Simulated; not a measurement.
Worked sum: reaction energy

Consider the reaction energy. Reaction: PdCl2 (Pnnm) + Co (hcp) → CoCl2 (R-3m) + Pd (fcc). Negative: the products are lower in energy.

CoCl2 (R-3m), 3 atoms in the cell; spin state with PBE: net moment 3.0 μB a cell. Conventional cell: a = b = 3.4983 Å, c = 17.3085 Å, α = β = 90.00°, γ = 120.00°.

PdCl2 (Pnnm), 6 atoms in the cell; this is a cell whose start was taken from, or built on, an entry of a structure database, and that this text hasn't matched to a measured one. Conventional cell: a = 3.7089 Å, b = 10.9401 Å, c = 3.3973 Å, α = 90.00°, β = 90.00°, γ = 90.00°.

Co (hcp, P6₃/mmc), 2 atoms in the cell; spin state with PBE: parallel moments, net moment 3.2 μB a cell.

Method: PAW, neutral cells at 0 K with nuclei at rest, on structures from PBE+D3(BJ). The program runs with its default PAW set. Other levels take these structures. The lattices are those relaxed with PBE+D3(BJ), so at other levels the solids can be strained. A dispersion term (D3(BJ), or D4 for r2SCAN) was computed beside these levels and is taken off wherever the name lacks it. Space groups of crystals are read within 0.01 Å. No Hubbard U is applied. Spin states are those reached from the starting moments, not proven ground states. Where moments are parallel, another order may lie lower.

Total energies of the cells in eV, at zero smearing width. They compare only within one column; the weights balance every element.

| cell | atoms | weight | PBE |
|---|---|---|---|
| CoCl2 (R-3m) | 3 | +2 | -7286.83323 |
| Pd (fcc) | 1 | +2 | -6972.84054 |
| PdCl2 (Pnnm) | 6 | −1 | -18266.35887 |
| Co (hcp) | 2 | −1 | -10252.29068 |

PBE: 2 × (-7286.83323) + 2 × (-6972.84054) − (-18266.35887) − (-10252.29068) = -0.698 eV; dividing by 2 gives -0.35 eV.

What follows from the PBE value: Per mole of the reaction as written, -0.349 eV × 96.485 = -33.7 kJ.
